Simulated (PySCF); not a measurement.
Gas-phase reaction: BF + H2 ⇌ BH2F

Method: PySCF energies plus ideal-gas RRHO corrections (1 bar). † marks an energy on the PBE0/def2-TZVP geometry and frequencies; other levels use their own. MP2 freezes the core. 6-31G* has spherical d functions here. All species are closed-shell singlets. BH2F: computed as isolated molecules; such fragments, hydroxides, amides, oligomers or adducts are transient or little studied in the gas. MP2 isn't extrapolated to the basis-set limit.

PBE0/def2-SVP† gives ΔH°(298 K) = -240 kJ.

**Question.** What do HF/6-31G*, MP2/def2-SVP†, MP2/def2-TZVPP† give?

**Answer.** HF/6-31G*: -222 kJ; MP2/def2-SVP†: -224 kJ; MP2/def2-TZVPP†: -215 kJ. For scale, ΔH°(298 K) is -240 kJ at this level, -203 kJ at ωB97M-V/def2-TZVP†, and runs from -361 to -197 kJ over the 20 levels computed.
